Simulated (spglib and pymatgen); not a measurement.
**Sr3Y(BO3)3 structure problem**

An unreduced description of a crystal follows.

```
Sr3Y(BO3)3
1.0
    3.28630    -0.40849    -9.06560
    5.29182    -6.54844    -4.46642
   -6.87172    -2.82122     2.77376
B O Sr Y
6 18 6 2
Cartesian
  0.74965  -1.04225  -4.52012
  4.97839  -3.05015 -10.12415
 -1.77004  -5.64952  -3.75648
  2.45869  -7.65742  -9.36050
  2.86401  -5.67500  -5.00774
 -2.94197  -2.61618   0.19271
  3.12753  -8.39731 -10.34289
 -3.05358  -3.27977  -1.02906
  2.22384  -8.22170  -8.12824
 -2.39077  -4.65921  -6.85734
  1.75254  -5.56010  -5.80989
  6.27632  -7.02641 -10.21880
 -3.08853  -5.61796  -3.30243
 -1.27261  -6.86168  -4.24953
  5.37263  -6.85080  -8.00416
 -0.57485  -5.90293  -7.80443
  1.15276  -2.33939  -4.20317
 -0.95702  -4.54019  -3.73646
  2.97562  -5.01141  -3.78596
  2.05558  -6.36028  -9.67746
  1.28387  -8.35433  -3.86507
  4.16536  -4.15948 -10.14416
  3.92999  -6.48529  -5.41637
  1.45581  -3.13957  -8.07074
  0.52868  -7.71232  -6.37854
  2.67966  -0.98735  -7.50208
  0.00740  -3.79231  -5.96443
  3.20094  -4.90736  -7.91620
  0.95539  -5.82552  -2.45152
 -1.03335  -2.46566  -2.36351
 -3.47484  -5.55620  -1.02063
 -0.82893  -8.83042  -3.25384
```

Task: What is the symmetry of this crystal? Give space group, standard cell and sites.

Result: Trigonal, point group -3, Pearson symbol hR32; the primitive cell holds 32 atoms. Sites, in one of the equivalent choices of origin:

Space group R-3, hexagonal axes (No. 148); a = b = 12.5834 Å, c = 9.5307 Å, α = β = 90.00°, γ = 120.00°

| atom | site | symmetry | x | y | z |
|---|---|---|---|---|---|
| Sr | 18f | 1 | 0.2503 | 0.3746 | 0.0145 |
| Y | 3b | -3. | 0.0000 | 0.0000 | 0.5000 |
| Y | 3a | -3. | 0.0000 | 0.0000 | 0.0000 |
| B | 18f | 1 | 0.0520 | 0.2005 | 0.2406 |
| O | 18f | 1 | 0.2707 | 0.0188 | 0.2070 |
| O | 18f | 1 | 0.0643 | 0.1763 | 0.3812 |
| O | 18f | 1 | 0.1131 | 0.1712 | 0.1392 |

The structure is the DFT-relaxed one (GGA, GGA+U or r2SCAN) of Materials Project entry mp-17025. Analysis: spglib and pymatgen, 0.01 Å.
